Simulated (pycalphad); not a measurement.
All values are pycalphad results on the COST 507 light-alloy database (1999) (1 atm), not direct measurements. The data set is of 1999 and partly superseded. Amounts are mole fractions of atoms. Diffusion is slow at the low end, where real alloys seldom reach equilibrium.

### Question
Give the equilibrium state of Ti-78.9W (at.%) at 3100 K.

### Answer
BCC_A2, fraction 0.764, with 89.2 W at.%; LIQUID, fraction 0.236, with 45.8 W at.%.

### Question
Give the equilibrium state of Ti-78.9W (at.%) at 700 K.

### Answer
BCC_A2, fraction 0.981, with 80.4 W at.%; HCP_A3, fraction 0.019, with 0.01 W at.%.

BCC_A2 is bcc; HCP_A3 is hcp.
